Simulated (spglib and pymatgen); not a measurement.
Space group Cc (No. 9); a = 12.845 Å, b = 12.786 Å, c = 9.171 Å, α = γ = 90.00°, β = 90.51°

| atom | site | symmetry | x | y | z |
|---|---|---|---|---|---|
| Tm | 4a | 1 | 0.0003 | 0.0000 | 0.0043 |
| Tm | 4a | 1 | 0.3781 | 0.1221 | 0.2515 |
| Tm | 4a | 1 | 0.1209 | 0.3786 | 0.2545 |
| Ge | 4a | 1 | 0.2483 | 0.7434 | 0.2541 |
| Ge | 4a | 1 | 0.3414 | 0.4861 | 0.2597 |
| Ge | 4a | 1 | 0.4941 | 0.3408 | 0.2558 |
| Ge | 4a | 1 | 0.4144 | 0.0812 | 0.6053 |
| Ge | 4a | 1 | 0.3028 | 0.3073 | 0.0195 |
| Ge | 4a | 1 | 0.1654 | 0.1665 | 0.1080 |
| Ge | 4a | 1 | 0.1149 | 0.6189 | 0.1399 |
| Ge | 4a | 1 | 0.1636 | 0.1659 | 0.3999 |
| Ge | 4a | 1 | 0.4440 | 0.6721 | 0.2535 |
| Ge | 4a | 1 | 0.3080 | 0.3059 | 0.4790 |
| Ge | 4a | 1 | 0.4144 | 0.0839 | 0.9075 |
| Ge | 4a | 1 | 0.1811 | 0.0703 | 0.7524 |
| Ge | 4a | 1 | 0.0792 | 0.5754 | 0.4166 |
| Pt | 4a | 1 | 0.4989 | 0.2494 | 0.5064 |
| Pt | 4a | 1 | 0.4976 | 0.2498 | 0.0048 |
| Pt | 4a | 1 | 0.2437 | 0.0005 | 0.5029 |
| Pt | 4a | 1 | 0.2505 | 0.5009 | 0.0114 |

### Question
Decompose the zone-centre vibrations into irreducible representations and say which are IR or Raman active.

### Answer
Point group m, 40 atoms in the primitive cell, 120 modes. Γ = 60A' + 60A''. Acoustic: 2A' + A''. IR active: 58A' + 59A''. Raman active: 58A' + 59A''. Silent: none. (Labels as in phonopy's character tables, standard setting.)

Coordinates from mp-1194768 of the Materials Project (computed, not measured). Worked out with spglib and pymatgen to 0.01 Å.
